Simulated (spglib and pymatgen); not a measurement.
Space group Cmcm (No. 63); a = 4.0529 Å, b = 14.0165 Å, c = 13.9704 Å, α = β = γ = 90.00°

```tsv
atom	site	symmetry	x	y	z
Rb	4c	m2m	0.0000	0.1064	0.2500
Sm	8f	m..	0.0000	0.3656	0.0617
Cu	4c	m2m	0.0000	0.1648	0.7500
S	4a	2/m..	0.0000	0.0000	0.0000
S	4c	m2m	0.0000	0.4245	0.2500
S	8f	m..	0.0000	0.7401	0.1113
```

Q: Do the factor-group analysis of the Γ-point phonons.

A: Point group mmm, 16 atoms in the primitive cell, 48 modes. Γ = 7Ag + 5B1g + 2B2g + 7B3g + 3Au + 9B1u + 9B2u + 6B3u. Acoustic: B1u + B2u + B3u. IR active: 8B1u + 8B2u + 5B3u. Raman active: 7Ag + 5B1g + 2B2g + 7B3g. Silent: 3Au. (Labels as in phonopy's character tables, standard setting.)

Structure: Materials Project mp-10835, relaxed with DFT. (spglib and pymatgen; tolerance 0.01 Å.)
